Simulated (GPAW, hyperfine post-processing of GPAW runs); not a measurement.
# MgCuF4: isotropic lines and sites in a paramagnetic 19F spectrum

Calculated values: DFT, revPBE+U, plane-wave PAW, GPAW setups, collinear spin, scalar-relativistic (GPAW), contact and point-dipole shifts scaled to 330 K with Θ = 0 K (a pure Curie law); spin-only moments, above the ordering temperature.

```cif
data_structure
_symmetry_space_group_name_H-M 'P 1'
_symmetry_Int_Tables_number 1
_cell_length_a 6.1857
_cell_length_b 6.1857
_cell_length_c 6.1857
_cell_angle_alpha 131.314
_cell_angle_beta 131.314
_cell_angle_gamma 71.315
_cell_volume 130.70
loop_
_atom_site_label
_atom_site_type_symbol
_atom_site_fract_x
_atom_site_fract_y
_atom_site_fract_z
_atom_site_occupancy
Cu1 Cu 0.00000 0.50000 0.50000 1
Cu2 Cu 0.50000 0.00000 0.50000 1
Mg3 Mg 0.75000 0.75000 0.00000 1
Mg4 Mg 0.25000 0.25000 0.00000 1
F5 F 0.67541 0.55159 0.50000 1
F6 F 0.94841 0.82459 0.50000 1
F7 F 0.32459 0.44841 0.50000 1
F8 F 0.82459 0.32459 0.87618 1
F9 F 0.05159 0.17541 0.50000 1
F10 F 0.55159 0.05159 0.87618 1
F11 F 0.17541 0.67541 0.12381 1
F12 F 0.44841 0.94841 0.12381 1
```

19F MAS at 4.7 T (188.4 MHz), 40 kHz, 330 K; contact and dipolar shift alone, no orbital or quadrupolar part; lines under 1.5 % of the strongest are left out. Lines of the NMR spectrum (strongest = 100):

```tsv
position (ppm)	intensity
3409.1	5.6
3621.5	43
3833.8	100
4046.2	29
4258.5	11
4470.9	1.6
```

Q: Find the isotropic shifts among the lines and assign them to the F sites.

Sidebands are spaced by 212 ppm (the spinning rate over the resonance of 188.4 MHz). An isotropic line need not be the tallest: it is the area-weighted centre of its own family of sidebands, and the one that stays put when the rate is changed. Isotropic shifts: 3834 ppm for atom 5 and the 7 atoms equivalent to it (bonded to 2 Cu at 1.93 to 2.63 Å), reduced anisotropy 425 ppm.

Measured cost of this study's runs, whether or not they are used above (GPAW, SCF, MgCuF4, 12 atoms, k-mesh 5×5×5), all on 4 MPI ranks of Arm Neoverse V1, shared host:

| level | cutoff | runs | wall time |
| --- | --- | --- | --- |
| revPBE+U, spin-polarised | 500 eV | 4 | 84 s to 2.2 min each |
| revPBE, spin-polarised | 500 eV | 1 | 88 s |
| LDA+U, spin-polarised | 500 eV | 1 | 85 s |
| revPBE+U, spin-polarised | 650 eV | 1 | 3.3 min |

[Logs are printed without paths, hosts, clocks, repeated set-up lines and the standing remarks that a program may print on its own settings, such as how far it seeks lower states.]

[Hosts, paths, dates, database ids (printed as entryN), source tags and the programs' standing remarks are cut or masked in the printed files.]
